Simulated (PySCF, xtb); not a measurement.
disilene cation (H4Si2), SMILES [SiH2]=[SiH2] (connectivity only; charge and spin as stated), charge +1, multiplicity 2.

The structure is a stationary point at PBE0-D3(BJ)/def2-TZVP. The multiplicity is an assumed one; other spin states were not compared.

Method: C-PCM-ωB97X/def2-SVP (PySCF).

The values are the electrostatic part of the solvation free energy, E(continuum) − E(gas) at the gas-phase geometry, in a cavity of scaled van der Waals radii (PySCF's table); cavitation and dispersion terms are not included.

```csv
solvent,ε,ΔG(elec) (kcal/mol)
water,78.36,-56.1
dimethylsulfoxide,46.83,-55.6
acetonitrile,35.69,-55.2
```

For comparison, GFN2-xTB/ALPB(water) (xtb, at the GFN2-xTB geometry, all terms of that model) gives -46.0 kcal/mol.
